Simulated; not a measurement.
**Worked example: self-consistent single point of Mg₄Te₃S (Pmm2, 8 atoms in the cell) in the unnamed code**

Method of the run: HSE06, default PAW files made with PBE (plane waves; the unnamed code).

This input was run:

Input for the unnamed code:
```yaml
crystal:
  lattice:
    - [4.465889, 0.000000, 0.000000]
    - [0.000000, 8.997316, 0.000000]
    - [0.000000, 0.000000, 6.261638]
  atoms:
    - { symbol: Mg, position: [0.000000, 0.274200, 0.981460] }
    - { symbol: Mg, position: [0.000000, 0.725800, 0.981460] }
    - { symbol: Mg, position: [0.500000, 0.000000, 0.491620] }
    - { symbol: Mg, position: [0.500000, 0.500000, 0.540060] }
    - { symbol: Te, position: [0.500000, 0.261550, 0.250400] }
    - { symbol: Te, position: [0.500000, 0.738450, 0.250400] }
    - { symbol: Te, position: [0.000000, 0.000000, 0.757350] }
    - { symbol: S, position: [0.000000, 0.500000, 0.747250] }
basis:
  ecutwfc: 420.0
kpoints:
  mp_grid:
    grid: [4, 2, 3]
    shift: [0.5, 0.5, 0.5]
hamiltonian:
  xc: hse06
  pseudopotentials:
    kind: paw
scf:
  occupations:
    method: fixed
output:
  forces: true
  eigenvalues: true
  stress: true
```

The program printed (abridged):

```
WARN output.stress: scf.convergence.dr2_threshold = 1e-7 eV (the SCF's general default) is looser than the 8e-10 eV advised for a printed stress (1e-10 eV for …
WARN output.stress: scf.exx.energy_threshold = 1e-6 eV is looser than the 8e-8 eV advised for a stress under a hybrid functional (1e-8 eV for each atom of the …
WARN dft: RAYON_NUM_THREADS=1 ignored (pool sized by the plan → 1); use --threads N
Pseudopotentials: kind: paw
Pseudopotential: Mg, paw, valence charge 10
Pseudopotential: Te, paw, valence charge 16
Pseudopotential: S, paw, valence charge 6
davidson cushion auto → on  (no smearing: the cushion is to keep the highest requested band from converging to the state above it …
Crystal: 8 atoms, lattice volume = 251.599 Å³
Basis set: ecut = 420 eV, 4917 PW (Γ), exchange–correlation on 60×128×90 points (8 copies of the dense FFT grid, shifted against one another)
Bands: 57, of which v1, the nominal top of the filled ones, is band 47 counted from 1 (46 counted from 0)
Symmetry: 4 space group operations
Space group: Pmm2 (ITA 25), of the structure as read, at distance tolerance 6.3e-5 Å
k-points: 4 of 24 (time reversal used)
PAW frozen core: Mg, regenerated for the run's functional, and the local potential with it
PAW frozen core: Te, regenerated for the run's functional, and the local potential with it
PAW frozen core: S, regenerated for the run's functional, and the local potential with it
Initial density: superposition of atomic densities (neutral atoms: chi_scale 0, normalization atom), corrected by the library's trained network
Initial wavefunctions: pseudopotential atomic-orbital guess
Eigensolver: davidson
Functional: x = pbe(κ = 0.804, μ = 0.2195149727645171), c = pbe(β = 0.06672455060314922), warm-up for x = pbe(κ = 0.804, μ = 0.2195149727645171) + 0.25 (exact − pbe) at short range (hse, ω = 0.20786987370883472 Å⁻¹), c = pbe(β = [...]
   [... inner SCF lines left out ...]
SCF 1 stopped early in 3 iterations: F = -29545.087337 eV  dr2 = 3.47e-4
Functional: x = pbe(κ = 0.804, μ = 0.2195149727645171) + 0.25 (exact − pbe) at short range (hse, ω = 0.20786987370883472 Å⁻¹), c = pbe(β = 0.06672455060314922); HSE06 as pw.x's `hse` composes it (authors' and Libxc's form: `xc: wpbeh`)
Exchange kernel: α = 0.2500, screened, ω = 0.2079 Å⁻¹, Wigner–Seitz truncation, v(0) = 1042.7570 eV·Å³, q-mesh 4×2×3, nearest image of the exchange supercell L = 17.86 Å, pair-density grid 20×40×27, without the augmentation charges, whose exchange [...]
SCF 2 stopped early in 7 iterations: F = -29560.936648 eV  dr2 = 1.28e-6
hybrid outer 1: dexx = +1.334e-2 eV, tail = 2.25e-4 eV
Exchange kernel: α = 0.2500, screened, ω = 0.2079 Å⁻¹, Wigner–Seitz truncation, v(0) = 1042.7570 eV·Å³, q-mesh 4×2×3, nearest image of the exchange supercell L = 17.86 Å, pair-density grid 20×40×27, without the augmentation charges, whose exchange [...]
SCF 3 converged in 5 iterations: F = -29560.936574 eV  dr2 = 2.47e-9
hybrid outer 2: dexx = +7.112e-7 eV, tail = 6.20e-8 eV, Δε = 2.26e-3 eV (about 9.55e-5 eV left of the loop's levels), ΔF = 1.97e-3 eV/Å (tail 6.93e-4)
hybrid SCF converged: 2 outer / 12 inner (+3 warm-up), last move |dexx| = 7.11e-7 eV, tail = 6.20e-8 eV
Stability not checked (fock_operator)
Free energy (F): -29560.936574 eV
Frozen-core exchange: fock
Harris-Foulkes:  -29560.936574 eV  (|F-HF|=1.70e-9)
Internal energy: -29560.936574 eV  (E = F + TS)
E sigma→0 (E₀):  -29560.936574 eV
Fermi energy:    3.444488 eV
--- Per-component energies (eV) ---
  E_band       = -2631.544355
  E_kinetic    = 950.220566
  E_local      = -11907.778728  (includes V_loc(G=0)·N_el)
  E_nonlocal   = -525.923856
  E_hartree    = 5456.975983
  E_xc         = -473.523828
  E_vxc        = -442.903473  (∫ρ·V_xc dr)
  E_exx        = -352.507174  (= α·E_x^exact, valence–valence)
  E_paw        = -15535.058928  (= ΣΔE_a)
  E_vpaw       = -914.097489  (= ΣTr[D̂ρ^β])
  E_aug_tail   = -0.000580  (compensation charges beyond the density's cutoff)
  E_ewald      = -7172.565030
  E_core_change = -0.775001  (= ΣΔE_core)
  E_smearing   = -0.000000  (= −TS)
  E_closure    = 0.000000  (closes the sum)
  Σ components = -29560.936574   (vs F -29560.936574, Δ=0.00e0)
--- Forces (eV/Å), atoms counted from 1 ---
  atom   1  Mg     0.00000000     0.03088920     0.01059884
  atom   2  Mg     0.00000000    -0.03088920     0.01059884
  atom   3  Mg     0.00000000    -0.00000000    -0.07220616
  atom   4  Mg     0.00000000     0.00000000     0.03738878
  atom   5  Te     0.00000000     0.05102139     0.01271268
  atom   6  Te     0.00000000    -0.05102139     0.01271268
  atom   7  Te     0.00000000    -0.00000000    -0.02560414
  atom   8  S      0.00000000     0.00000000     0.01382273
  max |Σ_I F_I| component: 2.43e-5 eV/Å
--- Stress (GPa, compression-positive) ---
       -1.177602      -0.000000      -0.000000
       -0.000000      -1.198031      -0.000000
       -0.000000      -0.000000      -0.992123
  P = ⅓ Tr σ = -1.1226 GPa (-11.226 kbar)
  The stress holds the Pulay correction. Without it, at fixed plane waves, as pw.x and ABINIT print it: P = -1.1375 GPa
--- Band table (eV) ---
  k-point 0: bands = ["-76.7543", "-76.5319", "-76.5319", "-76.3902", "-41.6600", "-41.6517", "-41.6287", "-41.4327", "-41.4326", "-41.4312", "-41.4310", "-41.4081", "-41.4075", "-41.2830", "-41.2804", "-41.2797", "-33.6406", "-33.6404", "-33.6386", [...]
  k-point 1: bands = ["-76.7543", "-76.5319", "-76.5319", "-76.3902", "-41.6600", "-41.6517", "-41.6287", "-41.4327", "-41.4326", "-41.4312", "-41.4310", "-41.4081", "-41.4075", "-41.2830", "-41.2804", "-41.2797", "-33.6406", "-33.6404", "-33.6386", [...]
  k-point 2: bands = ["-76.7543", "-76.5319", "-76.5319", "-76.3902", "-41.6600", "-41.6518", "-41.6289", "-41.4329", "-41.4328", "-41.4312", "-41.4310", "-41.4081", "-41.4076", "-41.2830", "-41.2806", "-41.2797", "-33.6406", "-33.6404", "-33.6389", [...]
  k-point 3: bands = ["-76.7543", "-76.5319", "-76.5319", "-76.3902", "-41.6600", "-41.6518", "-41.6289", "-41.4329", "-41.4328", "-41.4312", "-41.4310", "-41.4081", "-41.4075", "-41.2830", "-41.2806", "-41.2797", "-33.6406", "-33.6404", "-33.6388", [...]
```

The run converged, with 15 iterations in all over 3 SCF loops.

The starting cell comes from a database of computed structures (which also holds hypothetical and non-ambient phases and stackings), without a prior relaxation at this level. Its lattice was rescaled by a random factor within 2.5 % of one. Spin-orbit coupling is off. The unnamed code's pressure includes its estimate of the finite-basis (Pulay) stress. The shifted mesh does not hold Γ, so a gap read on it misses any band edge there.

Cost on one core of a shared machine: roughly 3 min.
